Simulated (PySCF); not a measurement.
Zero-point energy (kcal/mol) of eight boron compounds: PBE-D3(BJ) beside B3LYP-D3(BJ), computed with PySCF for isolated molecules in the bases named; differences from unrounded values. The eight are the first of their class met in an unordered collection, after screening for sound electronic states; none was chosen by its value. Each level has its own optimised geometry.

```json
[
 {"molecule": "C2H3BF2O, SMILES FB1OC[C@H]1F", "basis": "def2-SVP", "B3LYP-D3(BJ)": "36.89", "PBE-D3(BJ)": "35.80", "difference": "-1.10"},
 {"molecule": "C4H4BF, SMILES C1B(F)C=CC=1", "basis": "def2-SVP", "B3LYP-D3(BJ)": "44.89", "PBE-D3(BJ)": "43.66", "difference": "-1.23"},
 {"molecule": "C3H5BO2, SMILES B1(O)C=COC1", "basis": "def2-SVP", "B3LYP-D3(BJ)": "52.58", "PBE-D3(BJ)": "51.16", "difference": "-1.42"},
 {"molecule": "C₃H₆BClO, SMILES B(CC=C)(O)Cl", "basis": "def2-SVP", "B3LYP-D3(BJ)": "56.94", "PBE-D3(BJ)": "55.40", "difference": "-1.54"},
 {"molecule": "C3H5BFNO, SMILES C(B(/C=N/C)F)=O", "basis": "def2-SVP", "B3LYP-D3(BJ)": "52.68", "PBE-D3(BJ)": "51.02", "difference": "-1.66"},
 {"molecule": "BH3OSe2, SMILES OB([SeH])[SeH]", "basis": "def2-SVP", "B3LYP-D3(BJ)": "22.20", "PBE-D3(BJ)": "21.58", "difference": "-0.62"},
 {"molecule": "C3H7BO2, SMILES C1B(CC1O)O", "basis": "def2-SVP", "B3LYP-D3(BJ)": "65.56", "PBE-D3(BJ)": "63.80", "difference": "-1.76"},
 {"molecule": "B(F)(NH2)(NMe2) (C2H8BFN2), SMILES N(C)(B(N)F)C", "basis": "def2-SVP", "B3LYP-D3(BJ)": "72.78", "PBE-D3(BJ)": "70.87", "difference": "-1.92"}
]
```

PBE-D3(BJ) lies below B3LYP-D3(BJ) in 8 and above it in 0 of the eight; the mean signed difference is -1.41 and the largest -1.92 kcal/mol.
